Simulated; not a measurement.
# CdIn3 (Fm-3m): the Drude term of Re ε in the infrared

Re ε of CdIn3 (Fm-3m) at low photon energies is read from one computed spectrum; the carriers' damping was typed as γ = 0.03 eV.

Cell: a, b, c = 5.269, 5.269, 5.269 Å (primitive vectors), 4 atoms.

Method: PBE, independent particles, k-mesh 9×9×9 with interpolation inside its cells, Gaussian parameter 0.1 eV.

Launch of the response step: `dft run input.yaml --threads 2 --pin off --max-ram 5120MiB --backend cpu --events-out ev --progress --plain --runs-dir out`. The run took 7.2 min, on 2 threads of Arm Neoverse N1, on a shared host.

| photon energy E (eV) | wavelength (µm) | Re ε |
| --- | --- | --- |
| 0.25 | 4.96 | ? |
| 0.30 | 4.13 | -922.2 |
| 0.35 | 3.54 | -644.4 |
| 0.40 | 3.10 | -469.7 |
| 0.50 | 2.48 | -301.6 |
| 0.60 | 2.07 | -223.3 |
| 0.70 | 1.77 | -159.2 |

A Drude term over a constant background gives Re ε = ε_b − ωp²/(E² + γ²), linear in 1/(E² + γ²).

Working, on the rows shown:

| x = 1/(E² + γ²) (eV⁻²) | y = Re ε |
| --- | --- |
| 11.0011 | -922.2 |
| 8.10373 | -644.4 |
| 6.21504 | -469.7 |
| 3.98565 | -301.6 |
| 2.77085 | -223.3 |
| 2.03707 | -159.2 |

Means: x̄ = 5.6856, ȳ = -453.4. Σ(x − x̄)(y − ȳ) = -4965, Σ(x − x̄)² = 59.08. Slope = -4965 / 59.08 = -84.03; intercept = ȳ − slope · x̄ = 24.366. The line misses the rows shown by at most 28.

Question: Fill in the last column of the withheld row.

Answer: At x = 15.773 the line gives y = -1301. The run gave -1356.6, so the extrapolation is off by 56, 5 % of the range in the table.

Refitted with all rows, the slope is -87.31 and the intercept 39.828. These give ωp = √(−slope) = 9.34 eV, against 9.19 eV from the program's Fermi-surface sum, and an intercept of 39.8. Taking the program's Drude term off the rows leaves -25 at the lowest energy and 13 at the highest, so the background isn't constant: interband transitions lie in or near the window, and neither fitted number can be trusted. The values come from a sum over the points of one k-mesh and carry its error, which is largest for Fermi-surface quantities. Spin-orbit coupling is left out.
